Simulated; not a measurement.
# 1T-HgClI monolayer in a perpendicular field, part 2 of 2

Wanted: the out-of-plane response of the 1T-HgClI monolayer. A positive field points along +c.

Plane-wave DFT, PBE-D3(BJ), built-in PAW (set soft_1); PAW set soft_1.

So far. Step 2 (Relaxing the slab): The lattice constant a goes from 3.451 to 4.140 Å.

## 3. Atoms held, field 0

A sawtooth potential applies the field, turning back in the middle of the vacuum. With the dipole correction the typed value is the field outside the slab. The induced dipole is small, so the SCF threshold is tight.

The cell differs from the one that the last finished run ended in (c 36.806 → 21.198 Å).

input.yaml

```yaml
crystal:
  lattice:
    - [4.1400081431, 0.0, 0.0]
    - [-2.0700040715, 3.5853522238, 0.0]
    - [0.0, 0.0, 21.1978601863]
  atoms:
    - { symbol: I, position: [0.6666666667, 0.3333333333, 0.4245711558] }
    - { symbol: Hg, position: [0.0, 0.0, 0.5095487381] }
    - { symbol: Cl, position: [0.3333333333, 0.6666666667, 0.5754288442] }
kpoints:
  mp_grid: { grid: [18, 18, 1] }
  band_path:
    path: [[0, 0, 0], [0.5, 0, 0], [0.33333333, 0.33333333, 0], [0, 0, 0]]
    npoints: 16
hamiltonian:
  xc: pbe
  dispersion: d3bj
  pseudopotentials: { kind: paw, paw: { folder: soft_1 } }
scf:
  occupations: { method: fermi_dirac, width: 0.02585 }
  convergence: { dr2_threshold: 1.0e-10 }
efield:
  axis: 3
  dipole_correction: true
  ramp_position: 0.97
  ramp_width: 0.06
  amplitude: 0
output:
  dos: { projected: true, e_range: [-6, 5] }
  write_potential: true
  write_density: true
  volumetric_format: npy
  elf: true
```

Command:

```bash
$ dft run input.yaml --threads 2 --pin off --max-ram 3072MiB --backend cpu --events-out ev --progress --plain --runs-dir out
```

Numbers of over 12 decimals in the logs are rounded to 6 here.

Log:

```text
[...]
Crystal: 3 atoms, lattice volume = 314.648 Å³
Basis set: ecut = 420 eV, 6047 PW (Γ)
Bands: 27, of which v1, the nominal top of the filled ones, is band 22 counted from 1 (21 counted from 0)
Symmetry: 6 space group operations
[...]
k-points: 37 of 324 (time reversal used)
[...]
SCF iter   1: F=—  HF=-22410.423318 eV  |F-HF|=—  |Δ(HF+E_count)|=         —  Δρ=1.64e-2  dr2=2.08e0  ethr=3.10e-3  p=-0.000 e·Å  D=-4.14e-8 V/Å  ΔV_dip=0.00 eV  dr2_dipole=8.67e-3  V_vac-E_F(+/−)=5.08/5.08 eV  ⟨swp⟩=12.1  Hψ=6524  notcnv=0
efield: sawtooth ramp at fractional position 0.9700 (set: `efield.ramp_position`, or a place that a band, a saddle search or an elastic batch's reference lends), width 0.0600; the density the first Hamiltonian is built on has a dipole p = -0.000 e·Å; the dipole correction subtracts the counter field D = -4.14e-8 V/Å, which shifts the + side's vacuum level by +0.00 eV against the − side's; the planar-averaged density in the ramp window peaks in size at 6.4e-7 e/Å³
[...]
SCF iter   2: F=—  HF=-22409.851952 eV  |F-HF|=—  |Δ(HF+E_count)|=   5.71e-1  Δρ=7.05e-3  dr2=1.20e-1  ethr=3.10e-3  p=-0.050 e·Å  D=-2.85e-2 V/Å  ΔV_dip=0.60 eV  dr2_dipole=2.98e-4  V_vac-E_F(+/−)=5.90/5.30 eV  ⟨swp⟩=3.6  Hψ=2075  notcnv=0  defer=37
[...]
SCF iter  12: F=-22409.821515 eV  HF=-22409.821515 eV  |F-HF|=2.18e-11  |Δ(HF+E_count)|=  1.46e-11  Δρ=7.14e-8  dr2=1.78e-11  ethr=1.00e-12  p=-0.066 e·Å  D=-3.79e-2 V/Å  ΔV_dip=0.80 eV  dr2_dipole=1.29e-13  V_vac-E_F(+/−)=5.94/5.14 eV  ⟨swp⟩=3.0  Hψ=2368  notcnv=0
SCF 1 converged in 12 iterations: F = -22409.821515 eV  dr2 = 1.78e-11
[...]
NSCF: frozen V_eff on 49 k-points
efield: sawtooth ramp at fractional position 0.9700 (kept from the solve that this one continues, or follows in the run), width 0.0600; the density the first Hamiltonian is built on has a dipole p = -0.066 e·Å; the dipole correction subtracts the counter field D = -3.79e-2 V/Å, which shifts the + side's vacuum level by +0.80 eV against the − side's; the planar-averaged density in the ramp window peaks in size at 6.4e-7 e/Å³
[...]
SCF converged after 12 iterations
Free energy (F): -22409.821515 eV
[...]
Internal energy: -22409.821515 eV  (E = F + TS)
E sigma→0 (E₀):  -22409.821515 eV
Fermi energy:    -1.856059 eV
Dipole field:    D = -0.037860 V/Å  (p = -0.065833 e·Å, saw-weighted, corrected)
Work function:   Φ+ = 5.9435 eV   Φ− = 5.1410 eV
Levels:          The Fermi level and band energies are counted from a zero that moves with the ramp; work functions are not
[...]
--- Band table (eV; the first three rows and the last of 37) ---
  k-point 0: bands = [... 18 lower, -4.2418, -4.1759, -2.6532, -2.6532, -1.0636, 2.0073, 2.9537, 3.7096, ... 1 higher]
  k-point 1: bands = [... 18 lower, -4.2563, -4.1607, -2.7821, -2.6728, -0.9867, 2.1308, 2.9644, 3.7263, ... 1 higher]
  k-point 2: bands = [... 18 lower, -4.2998, -4.1209, -3.0994, -2.7260, -0.8118, 2.4218, 2.9721, 3.7101, ... 1 higher]
  k-point 36: bands = [... 18 lower, -5.2221, -5.1163, -3.8247, -3.3166, -0.5738, 3.3993, 4.0659, 4.7569, ... 1 higher]
```

It took 23 s on 2 threads of Arm Neoverse V2, shared host; peak memory 0.7 GiB; 46 s of CPU time.

Reading the cycles: dr2 is the Hartree energy of the density residual (eV), the measure of convergence; HF is the Harris–Foulkes estimate of the energy, which meets the free energy F at convergence.

This step gave:

```
gap on the k-mesh                  : 1.590 eV
dipole along the normal            : -0.06583 e·Å
gap along the path                 : 1.590 eV
smallest direct gap along the path : 1.590 eV
step between the vacuum levels     : 0.8026 eV
ionisation energy, upper face      : 6.741 eV
electron affinity, upper face      : 5.151 eV
ionisation energy, lower face      : 5.938 eV
gap, the smaller of path and mesh  : 1.590 eV
```

Running mean over a fixed 2.5 Å (it still follows the layers) of the planar mean; the ramp of the sawtooth is left out. Table of electron's electrostatic potential energy less the Fermi level by z:

z (Å), electron's electrostatic potential energy less the Fermi level (eV) and a bar from the least value:
```
      3.0       5.14 ############################
      3.5       5.14 ############################
      4.0       5.14 ############################
      4.5       5.14 ############################
      5.0       5.14 ############################
      5.5       5.13 ############################
      6.0       5.10 ############################
      6.5       4.96 ###########################
      7.0       4.31 #########################
      7.5       2.59 ####################
      8.0       0.58 ###############
      8.5      -1.33 #########
      9.0      -2.75 #####
      9.5      -4.18 #
     10.0      -4.63 
     10.5      -4.35 #
     11.0      -4.05 ##
     11.5      -3.77 ##
     12.0      -2.04 #######
     12.5       0.20 ##############
     13.0       2.09 ###################
     13.5       3.89 ########################
     14.0       5.32 ############################
     14.5       5.83 ##############################
     15.0       5.92 ##############################
     15.5       5.94 ##############################
     16.0       5.94 ##############################
     16.5       5.94 ##############################
     17.0       5.94 ##############################
     17.5       5.94 ##############################
     18.0       5.94 ##############################
```

The density of states has structure finer than the step of the table below, so its rows give means over 0.25 eV, whole bins alone (the curve runs from -6 to 2.79 eV). Peaks (eV: height): -5.170: 9.65, -2.860: 8.56, -2.250: 4.31, -1.750: 8.28, -1.560: 5.49, -1.480: 16.2, 1.250: 7.35.

Table of density of states by energy, zero at the Fermi level of the run, which the smearing sets inside the gap; means over each step:

| energy (eV) | density of states (states/eV a cell) |
| --- | --- |
| -5.50 | 0 |
| -5.25 | 4.12 |
| -5.00 | 2.59 |
| -4.75 | 1.37 |
| -4.50 | 4.3e-5 |
| -4.25 | 0 |
| -4.00 | 1.15 |
| -3.75 | 2.21 |
| -3.50 | 2.40 |
| -3.25 | 3.21 |
| -3.00 | 4.72 |
| -2.75 | 5.02 |
| -2.50 | 3.10 |
| -2.25 | 1.87 |
| -2.00 | 0.628 |
| -1.75 | 5.28 |
| -1.50 | 4.88 |
| -1.25 | 3.18 |
| -1.00 | 1.73 |
| -0.75 | 0.337 |
| -0.50 | 0 |
| -0.25 | 0 |
| 0.00 | 0 |
| 0.25 | 0 |
| 0.50 | 0 |
| 0.75 | 0.394 |
| 1.00 | 2.21 |
| 1.25 | 5.06 |
| 1.50 | 0.119 |
| 1.75 | 0 |

Projected DOS per atom over height of the atomic layer and energy from the Fermi level. Layers: I Hg Cl from below.

Ten even steps from '_' (0.00 states/eV) to '@' (3.22 states/eV), each cell a mean:
```
______
______
______
::--..
::--..
______
______
______
______
==____
@@__::
##__--
..__::
::__##
==__@@
::__++
::__--
______
______
::==::
__....
______
```
Columns: height of the atomic layer (Å) from 9 to 12.2 (not evenly spaced); rows upwards: energy from the Fermi level (eV) from -5.96 to 2.77.

The electronic bands at the labelled points (eV, zero at the Fermi level of the run, which the smearing sets inside the gap):

| point | band 19 | band 20 | band 21 | band 22 | band 23 | band 24 | band 25 | band 26 |
| --- | --- | --- | --- | --- | --- | --- | --- | --- |
| Γ | -2.39 | -2.32 | -0.80 | -0.80 | 0.79 | 3.86 | 4.81 | 5.57 |
| halfway | -2.67 | -2.40 | -1.87 | -1.05 | 1.30 | 4.36 | 5.32 | 6.03 |
| M | -3.02 | -2.89 | -1.55 | -1.20 | 0.80 | 4.40 | 5.87 | 6.37 |
| halfway | -3.28 | -2.91 | -1.70 | -1.48 | 1.11 | 5.08 | 5.83 | 6.29 |
| K | -3.37 | -3.26 | -1.97 | -1.46 | 1.28 | 5.26 | 5.92 | 6.61 |
| halfway | -3.05 | -2.38 | -1.78 | -1.35 | 1.38 | 4.84 | 5.26 | 6.15 |
| Γ | -2.39 | -2.32 | -0.80 | -0.80 | 0.79 | 3.86 | 4.81 | 5.57 |

ELF in the ca plane at fractional y = 0.000, with atoms of Hg within 0.2 Å of it. It is the smooth field of the valence electrons, not physical close to the nuclei.

Ten even steps from '0' (0.00) to '9' (0.76), each cell a mean:
```
00000000000000001356875310000000000000000000
00000000000001122245654210000000000000000000
00000000000134554323432122210000000000000000
00000000001468998532112356531000000000000000
00000000013689999841013788752100000000000000
00000000013689999851014788753100000000000000
00000000012579999741112577642000000000000000
00000000001256776422221234321000000000000000
00000000000012332234543211000000000000000000
00000000000000011346665310000000000000000000
00000000000000001357976420000000000000000000
```
Columns run along c (16.0 Å, from fractional 0.17 to 0.92 of the cell), rows up along a (4.1 Å). Atoms in or near the plane, at fractional coordinates: Hg at (0.51, 0.00).

Valence density in the ca plane at fractional y = 0.000, with atoms of Hg within 0.2 Å of it. It is the smooth field of the valence electrons, not physical close to the nuclei.

Values in units of 1e0 e/Å³, 6 rows by 16 columns, each cell a mean:
```
0.0 0.0 0.0 0.0 0.0 0.0 0.0 0.1 3.8 5.7 0.2 0.0 0.0 0.0 0.0 0.0
0.0 0.0 0.0 0.0 0.0 0.0 0.1 0.2 0.4 0.5 0.1 0.0 0.0 0.0 0.0 0.0
0.0 0.0 0.0 0.0 0.0 0.0 0.2 0.3 0.1 0.1 0.2 0.1 0.0 0.0 0.0 0.0
0.0 0.0 0.0 0.0 0.0 0.0 0.1 0.3 0.1 0.1 0.2 0.0 0.0 0.0 0.0 0.0
0.0 0.0 0.0 0.0 0.0 0.0 0.1 0.1 0.8 1.2 0.1 0.0 0.0 0.0 0.0 0.0
0.0 0.0 0.0 0.0 0.0 0.0 0.0 0.1 5.3 7.9 0.2 0.0 0.0 0.0 0.0 0.0
```
Columns run along c (16.0 Å, from fractional 0.09 to 0.84 of the cell), rows up along a (4.1 Å). Atoms in or near the plane, at fractional coordinates: Hg at (0.51, 0.00).

Electrostatic potential energy in the ca plane at fractional y = 0.000, with atoms of Hg within 0.2 Å of it. With pseudopotentials it is smooth inside the atoms' cores, unlike the true potential.

Ten even steps from '0' (-30 eV) to '9' (4 eV), each cell a mean:
```
99999999999999999999983000037999999999999999
99999999999999999999986100168999999999999999
99999999999999999999988655689999999999999999
99999999999999999988888888899999999999999999
99999999999999999987788999999999999999999999
99999999999999999987788999998999999999999999
99999999999999999988788889999999999999999999
99999999999999999998888877889999999999999999
99999999999999999999987411478999999999999999
99999999999999999999984000048999999999999999
99999999999999999999982000027999999999999999
```
Columns run along c (16.0 Å, from fractional 0.09 to 0.84 of the cell; values clipped at the 3rd and 97th percentile), rows up along a (4.1 Å). Atoms in or near the plane, at fractional coordinates: Hg at (0.51, 0.00).

The gap is 1.59 eV, with the valence edge 6.74 eV and the conduction edge 5.15 eV under the upper vacuum level. Spin-orbit coupling, left out in this run, matters for the bands of elements this heavy.

## 4. Atoms held, field 0.1 V/Å

input.yaml, as its differences from that of step 3:

```diff
@@ -24,7 +24,6 @@
   dipole_correction: true
-  ramp_position: 0.97
-  ramp_width: 0.06
-  amplitude: 0
+  ramp_position: 0.9396
+  ramp_width: 0.1033
+  amplitude: 0.1
 output:
-  dos: { projected: true, e_range: [-6, 5] }
   write_potential: true
@@ -32,2 +31 @@
   volumetric_format: npy
-  elf: true
```

Log:

```text
[...]
Crystal: 3 atoms, lattice volume = 314.648 Å³
Basis set: ecut = 420 eV, 6047 PW (Γ)
Bands: 27, of which v1, the nominal top of the filled ones, is band 22 counted from 1 (21 counted from 0)
Symmetry: 6 space group operations
[...]
k-points: 37 of 324 (time reversal used)
[...]
k-point 0: bands = [... 18 lower, -4.2229, -4.1667, -2.6641, -2.6641, -1.0637, 1.9995, 2.6858, 3.6327, ... 1 higher]
  k-point 1: bands = [... 18 lower, -4.2375, -4.1509, -2.7930, -2.6837, -0.9865, 2.1216, 2.7074, 3.6438, ... 1 higher]
  k-point 2: bands = [... 18 lower, -4.2813, -4.1112, -3.1099, -2.7366, -0.8110, 2.4082, 2.7570, 3.6073, ... 1 higher]
  k-point 36: bands = [... 18 lower, -5.2135, -5.1130, -3.8207, -3.3237, -0.5731, 3.3855, 4.0545, 4.7463, ... 1 higher]
[key lines of the parts left out:]
SCF converged after 12 iterations
Free energy (F): -22409.816923 eV
Fermi energy:    -1.861279 eV
Dipole field:    D = -0.014949 V/Å  (p = -0.025994 e·Å, saw-weighted, corrected)
```

Run time: 23 s. Hardware: 2 threads; peak memory 0.67 GiB.

The dipole is -0.0260 e·Å, 0.0398 e·Å from its value without field, and the gap 1.600 eV.

## 5. Single point, field -0.1 V/Å

input.yaml, as its differences from that of step 4:

```diff
@@ -26,3 +26,3 @@
   ramp_width: 0.1033
-  amplitude: 0.1
+  amplitude: -0.1
 output:
```

Log:

```text
[...]
Crystal: 3 atoms, lattice volume = 314.648 Å³
Basis set: ecut = 420 eV, 6047 PW (Γ)
Bands: 27, of which v1, the nominal top of the filled ones, is band 22 counted from 1 (21 counted from 0)
Symmetry: 6 space group operations
[...]
k-points: 37 of 324 (time reversal used)
[...]
k-point 0: bands = [... 18 lower, -4.2476, -4.1720, -2.6289, -2.6289, -1.0506, 2.0229, 3.2056, 3.4529, ... 1 higher]
  k-point 1: bands = [... 18 lower, -4.2620, -4.1571, -2.7580, -2.6486, -0.9740, 2.1463, 3.2039, 3.4776, ... 1 higher]
  k-point 2: bands = [... 18 lower, -4.3052, -4.1172, -3.0755, -2.7021, -0.7997, 2.4342, 3.1650, 3.5621, ... 1 higher]
  k-point 36: bands = [... 18 lower, -5.2180, -5.1062, -3.8151, -3.2960, -0.5613, 3.4250, 4.0885, 4.7733, ... 1 higher]
[key lines of the parts left out:]
SCF converged after 12 iterations
Free energy (F): -22409.830088 eV
Fermi energy:    -1.837656 eV
Dipole field:    D = -0.060747 V/Å  (p = -0.105630 e·Å, saw-weighted, corrected)
```

Elapsed: 23 s, on 2 threads; peak memory 0.68 GiB.

The dipole is -0.106 e·Å, -0.0398 e·Å from its value without field, and the gap 1.578 eV.

## 6. Response, atoms held

This step: plane-wave DFT, PBE-D3(BJ), built-in PAW (set soft_1); response to a field along the normal, atoms held; PAW set soft_1.

The dipoles give the slope, and the difference of two potentials shows where the field is screened.

This step gave:

| Quantity | Value |
| --- | --- |
| equivalent conductor thickness p/(ε₀AE) | 4.854 Å |
| distance between the outer atoms | 3.198 Å |

The dipole of the cell by applied field:

| applied field (V/Å) | dipole of the cell (e·Å) |
| --- | --- |
| -0.1000 | -0.106 |
| 0.0000 | -0.0658 |
| 0.1000 | -0.0260 |

Local field over the applied field, running mean. From the potentials at -0.1 and 0.1 V/Å; running mean over 2.5 Å. Local field over applied field against z:

z (Å), local field over applied field and a bar:
```
     4.12      0.999 ##############################
     4.42      0.999 ##############################
     4.86      0.996 ##############################
     5.15      0.993 ##############################
     5.59      0.982 #############################
     5.89      0.967 #############################
     6.18      0.941 ############################
     6.62      0.870 ##########################
     6.92      0.798 #######################
     7.21      0.709 ####################
     7.65      0.558 ###############
     7.95      0.454 ############
     8.39      0.304 #######
     8.69      0.218 ####
     8.98      0.152 ##
     9.42      0.100 
     9.72      0.091 
    10.01      0.092 
    10.45      0.101 
    10.75      0.113 #
    11.19      0.143 ##
    11.48      0.173 ###
    11.78      0.213 ####
    12.22      0.305 #######
    12.51      0.386 ##########
    12.81      0.478 #############
    13.25      0.623 ##################
    13.54      0.716 #####################
    13.98      0.838 #########################
    14.28      0.900 ###########################
    14.57      0.943 ############################
    15.02      0.978 #############################
    15.31      0.989 ##############################
    15.60      0.994 ##############################
    16.05      0.998 ##############################
    16.34      0.999 ##############################
    16.78      1.000 ##############################
    17.08      1.000 ##############################
```

Electrons, planar mean, per unit field. Table of induced electron density by z:

z (Å), induced electron density (e/Å³ per V/Å) and a bar from the least value:
```
     4.12    0.00000 ##############
     4.42    0.00000 ##############
     4.86    0.00001 ##############
     5.15    0.00003 ##############
     5.59    0.00008 ##############
     5.89    0.00015 ###############
     6.18    0.00029 ###############
     6.62    0.00069 #################
     6.92    0.00118 ###################
     7.21    0.00192 #######################
     7.65    0.00321 #############################
     7.95    0.00346 ##############################
     8.39    0.00187 #######################
     8.69    0.00121 ###################
     8.98    0.00073 #################
     9.42    0.00012 ##############
     9.72   -0.00028 ############
    10.01   -0.00073 ##########
    10.45   -0.00071 ##########
    10.75   -0.00026 #############
    11.19    0.00048 ################
    11.48    0.00014 ##############
    11.78   -0.00058 ###########
    12.22   -0.00136 #######
    12.51   -0.00192 #####
    12.81   -0.00289 
    13.25   -0.00294 
    13.54   -0.00205 ####
    13.98   -0.00093 #########
    14.28   -0.00050 ###########
    14.57   -0.00026 #############
    15.02   -0.00009 #############
    15.31   -0.00004 ##############
    15.60   -0.00002 ##############
    16.05   -0.00001 ##############
    16.34    0.00000 ##############
    16.78    0.00000 ##############
    17.08    0.00000 ##############
```

The smaller of the gaps on the path and on the k-mesh, counted as 0 under 0.03 eV. Table of gap by applied field:

| applied field (V/Å) | gap (eV) |
| --- | --- |
| -0.1000 | 1.58 |
| 0.0000 | 1.59 |
| 0.1000 | 1.60 |

By hand: between -0.1 and 0.1 V/Å the dipole changes by 0.07964 e·Å, a slope of 0.3982 e·Å²/V. A perfect conductor of thickness t has p = ε₀AEt, so t = 180.95 × 0.3982 / 14.843 = 4.85 Å (e/ε₀ = 180.95 V·Å, A in Å²).

The induced dipole is that of a conductor 4.85 Å thick.

## 7. Outcome

```
gap without field                          : 1.59 eV
ionisation energy, upper face              : 6.74 eV
electron affinity, upper face              : 5.15 eV
step between the vacuum levels             : 0.803 eV
equivalent conductor thickness, atoms held : 4.85 Å
```

What this shows: The induced dipole equals that of a perfect conductor 4.85 Å thick, while the outer atoms lie 3.20 Å apart; an out-of-plane ε follows only once a thickness t is chosen, by 1 − 1/ε = 4.85 Å / t. The two faces differ: the vacuum level above lies 0.80 eV higher than the one below. The gap goes from 1.59 eV to 1.58 eV at -0.1 V/Å. Semilocal functionals give gaps that are too small, and excitons are not included. Spin-orbit coupling is left out, which matters for the bands of elements this heavy.

[Logs are printed without paths, hosts, clocks, repeated set-up lines and the standing remarks that a program may print on its own settings, such as how far it seeks lower states.]

[Hosts, paths, dates, database ids (printed as entryN), source tags and the programs' standing remarks are cut or masked in the printed files.]

[Maps of the electrostatic potential energy from the program leave out the sawtooth potential of an applied field or a dipole correction, so their vacuum need not be flat; planar profiles and work functions include it.]

[The density of states shown here was stored with 400 of the rows of the run's finer table, so its peaks can read low, often by over a quarter, or be missed, and its means over a window can be off by a tenth or more.]
